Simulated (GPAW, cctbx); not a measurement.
# How far are the atoms of CrRh3 from free atoms?

Aim: compute the bonding part of the density of CrRh3, find which reflections carry it, and see how it biases an ordinary refinement.

The structure was built from the Cu3Au structure type, with a starting volume within about 10 % of a database entry's, and then relaxed; it need not be the stable form. All numbers below are calculated.

## 1. Find the equilibrium geometry

The density hangs on the geometry, so cell and atoms are relaxed first, with the symmetry held. The cutoff is set higher than for the density because stress converges slowly with plane waves.

Settings: GPAW 26.7.0, PBE, 570 eV, 5×5×5 k-points, Fermi–Dirac width 0.1 eV, spin-polarised, BFGS to 0.03 eV/Å.

```text
cell
1.0
     3.661554446    0.000000000    0.000000000
     0.000000000    3.661554446    0.000000000
     0.000000000    0.000000000    3.661554446
Cr Rh
1 3
Direct
0.000000000 0.000000000 0.000000000
0.000000000 0.500000000 0.500000000
0.500000000 0.000000000 0.500000000
0.500000000 0.500000000 0.000000000
```

```console
$ OMP_NUM_THREADS=1 mpirun -n 4 gpaw python run.py > gpaw.log
```

```text
BFGS:    0      -31.406072        2.624464
BFGS:    1      -31.659296        1.871291
BFGS:    2      -31.953627        0.278575
BFGS:    3      -31.961688        0.034718
BFGS:    4      -31.961860        0.000657
cell  3.8008 3.8008 3.8008  90.00 90.00 90.00
volume 54.905 A^3, largest force 0.000 eV/A, largest stress 0.01 GPa
```

After 4 steps the volume has changed by +11.8 % and the energy by -0.556 eV; the largest stress left is 0.01 GPa. It took 82 s on 4 cores of Arm Neoverse N1 (shared host), peak memory 0.83 GiB.

Relaxed structure: Pm-3m (no. 221), a = 3.8008 Å, b = 3.8008 Å, c = 3.8008 Å, α = 90.00°, β = 90.00°, γ = 90.00°.

| atom | mult. | x | y | z |
| --- | --- | --- | --- | --- |
| Rh1 | 3 | 0 | 1/2 | 1/2 |
| Cr1 | 1 | 0 | 0 | 0 |

## 2. Density and charge transfer

X-rays see the whole electron density, so the PAW density is rebuilt with its core regions. Subtracting spherical free atoms from the same code cancels the cores and leaves the deformation density Δρ, the part due to bonding.

Settings: PBE, 450 eV, 6×6×6 k-points, Fermi–Dirac width 0.1 eV, spin-polarised; primitive cell of 4 atoms.

```console
$ OMP_NUM_THREADS=1 mpirun -n 4 gpaw python run.py > gpaw.log
```

```text
|iter:   1|       0s |  -38.340643 | +0.16 |       |  +2.9860|
|iter:   2|       1s |  -33.275854 | -1.28 | -0.66 |  +2.8846|
|iter:   3|       2s |  -32.823254 | -2.42 | -0.99 |  +2.7971|
...
|iter:  13|      15s |  -31.811745c| -7.21 | -3.97 |  +1.3702|
|iter:  14|      16s |  -31.811739c| -7.40 | -4.10c|  +1.3708|
|iter:  15|      17s |  -31.811740c| -7.70c| -4.70c|  +1.3706|
```

```text
grid (40, 40, 40)  electrons 159.000  moved by bonding 1.235 e
deformation density beyond 0.5 A of the nuclei: max 0.137, min -0.257 e/A^3
atom        x       y       z   Voronoi charge  moment
Rh1    0.0000  0.5000  0.5000     -0.027      -0.23
Rh2    0.5000  0.0000  0.5000     -0.027      -0.23
Rh3    0.5000  0.5000  0.0000     -0.027      -0.23
Cr4    0.0000  0.0000  0.0000      0.082       1.92
mean inner potential of superposed free atoms 29.904 V
total magnetic moment 1.371 muB
```

Deformation density in a plane through the shortest contact of the Rh atom at the origin, in 0.01 e/Å³ (clipped at ±99); x from -1.6 to 4.3 Å, y from 2.4 down to -2.4 Å:

```text
  2   4  -5  -5   .  20  -4   3   3  -4  20   .  -5  -5   4   2
  3   3   0  -4 -17  -2   0   2   2   0  -2 -17  -4   0   3   3
  3   3   3   3   1   2   2   2   2   2   2   1   3   3   3   3
  3   2   3   4   4   3   2   2   2   2   3   4   4   3   2   3
  3   3   1  -3 -10  -2   0   2   2   0  -2 -10  -3   1   3   3
  2   4  -3  -3   .  16  -2   3   3  -2  16   .  -3  -3   4   2
  1   4  -9   .   .   . -12   3   3 -12   .   .   .  -9   4   1
  2   4  -2  12   .  -3  -4   3   3  -4  -3   .  12  -2   4   2
  2   2   1  -2 -10  -4   1   3   3   1  -4 -10  -2   1   2   2
  2   2   2   3   4   4   3   3   3   3   4   4   3   2   2   2
  2   2   2   2   1   2   3   3   3   3   2   1   2   2   2   2
  2   3   0  -1 -16  -6  -1   3   3  -1  -6 -16  -1   0   3   2
  2   4  -4  15   .  -1  -7   3   3  -7  -1   .  15  -4   4   2
```

Atoms in or within 0.15 Å of the plane: Rh (0.0, 0.0), Rh (2.7, 0.0) Å. Dots mark points within about 0.45 Å of a nucleus; large values next to them are atomic features.

Rh gains most (-0.03 e) and Cr loses most (+0.08 e), as electronegativity suggests. Along the shortest contact from the Rh atom at the map's origin, Rh–Rh at 2.69 Å, Δρ is +0.05 e/Å³ at the midpoint: little piles up between the atoms, as is usual in a metallic crystal, which this run finds. At the midpoints of other shortest contacts it is +0.05 (Rh–Cr, 2.69 Å) e/Å³. Point values carry grid noise of about 0.01 e/Å³. The cell's moment is 1.37 μB; the largest inside an atomic sphere is 1.92 μB. The run needed 15 iterations, 29 s.

## 3. From the density to structure factors

The Fourier components of Δρ, added to those of the free atoms, give the static X-ray structure factors; the Mott–Bethe relation turns them into the Fourier components V of the potential that fast electrons feel.

```text
static structure factors of the conventional cell: F in electrons, V (Mott-Bethe) in volts
   h  k  l      d  |F| table  |F| free   |F| DFT   change   |V| free  |V| DFT  change %
   0  1  0  3.8008    19.411    19.460    19.520    0.060     1.857    1.785     -3.9
   0  1  1  2.6876    18.148    18.206    18.308    0.102     1.685    1.623     -3.7
   1  1  1  2.1944   120.776   120.531   119.724   -0.807    15.464   15.788      2.1
   0  2  0  1.9004   113.812   113.656   112.963   -0.693    13.671   13.879      1.5
   0  2  1  1.6998    15.826    15.854    15.937    0.083     1.241    1.221     -1.6
   1  2  1  1.5517    15.322    15.344    15.383    0.039     1.137    1.129     -0.7
   0  2  2  1.3438    95.275    95.373    95.323   -0.050     9.591    9.599      0.1
   1  2  2  1.2669    14.206    14.228    14.236    0.007     0.907    0.906     -0.1
   0  3  0  1.2669    14.206    14.228    14.252    0.023     0.907    0.904     -0.3
   0  3  1  1.2019    13.923    13.947    14.005    0.059     0.851    0.844     -0.8
   1  3  1  1.1460    86.648    86.826    86.935    0.108     7.912    7.901     -0.2
   2  2  2  1.0972    84.363    84.550    84.608    0.058     7.482    7.476     -0.1
   0  3  2  1.0542    13.242    13.260    13.307    0.046     0.718    0.714     -0.6
   1  3  2  1.0158    13.056    13.069    13.123    0.054     0.683    0.679     -0.7
```

The largest X-ray change is -0.81 e on 111, 0.7 % of |F|. For electrons V goes as (Z − F)/g², so a change of F counts against Z − F, which is small at low angle and wherever the atoms' terms cancel: |V| of 010 moves by -3.9 % (1.86 to 1.78 V) against +0.3 % in |F|. The tabulated Hartree–Fock atoms differ from the free DFT atoms by up to 0.24 e, so the choice of reference atom matters too.

## 4. How cheap can the run be?

Cutoff and k-mesh: one is changed at a time, to find what the result needs.

```csv
run,ΔF 111 (e),ΔF 020 (e),ΔF 131 (e),q(Rh) (e),moved (e),time
450 eV 6×6×6,-0.807,-0.693,+0.108,-0.027,1.235,29 s
250 eV 6×6×6,-0.839,-0.714,+0.158,-0.027,1.395,17 s
350 eV 6×6×6,-0.815,-0.699,+0.118,-0.027,1.271,29 s
750 eV 6×6×6,-0.806,-0.692,+0.107,-0.027,1.234,55 s
450 eV 2×2×2,-0.693,-0.621,+0.094,-0.037,1.097,17 s
450 eV 3×3×3,-0.828,-0.704,+0.120,-0.029,1.267,17 s
```

Within 0.02 e of the base on all three: 350 eV 6×6×6 and 750 eV 6×6×6. The largest error, 0.114 e, comes with 450 eV 2×2×2. The moved charge is off by up to 13 % among these runs. Times are from shared hosts.

## 5. What a spherical-atom refinement makes of it

Routine crystallography fits spherical atoms. To see the bias, intensities are simulated from tabulated atoms plus the DFT change ΔF, so that bonding alone can misfit (1838 reflections of the full sphere, merged to the counts below, to 0.5 Å, 1 % proportional noise plus counting noise, assumed isotropic U as listed, Δρ smeared by the mean U) and refined with cctbx over different ranges.

```csv
range,data,R1,GooF,U Rh1 (true 0.0045),U Cr1 (true 0.0056),largest shift (Å),"Δρ max, min (e/Å³)"
all data,71,0.0029,1.14,0.0045,0.0056,0.0000,"0.16, -0.28"
"low resolution, d > 0.84",21,0.0030,1.38,0.0043,0.0056,0.0000,"0.12, -0.17"
"high order, d < 0.75",45,0.0023,0.93,0.0045,0.0056,0.0000,"0.11, -0.18"
"occupancies free, d > 0.7",32,0.0029,1.28,0.0044,0.0052,0.0000,"0.14, -0.17"
```

With all data GooF is 1.14, diluted by the many high-angle data; the misfit shows at low resolution; the top residual peak, near noise level, lies 1.44 Å from Rh and 1.96 Å from Cr. No U is off by more than 3 s.u. at low resolution. Symmetry fixes every coordinate, so the shifts are zero by construction. With Rh1 held at 1 and the scale free, the other occupancies refine to Cr1 0.992(0.003), within three s.u. of full.

## 6. Answer

Bonding moves 1.24 e in the primitive cell of CrRh3 and changes the structure factors of the conventional cell in the table above by at most 0.81 e (111, 0.7 %). The shortest bond, Rh–Rh, has Δρ = +0.05 e/Å³ at its midpoint, with no localised bond charge. Within 0.02 e of the base on all three: 350 eV 6×6×6 and 750 eV 6×6×6. The largest error, 0.114 e, comes with 450 eV 2×2×2. The moved charge is off by up to 13 % among these runs. With all data GooF is 1.14, diluted by the many high-angle data. Limits: static density, frozen cores, no spin–orbit coupling; a ferromagnetic start is the only order tried, and the real ground state may be antiferromagnetic or insulating.

[Outputs are excerpts: Python notices, other lines and further rows are left out; steps that failed or that the build refused (PBEsol, TPSS) are not shown.]

[Logs are printed without paths, hosts, clocks, repeated set-up lines and the standing remarks that a program may print on its own settings, such as how far it seeks lower states.]
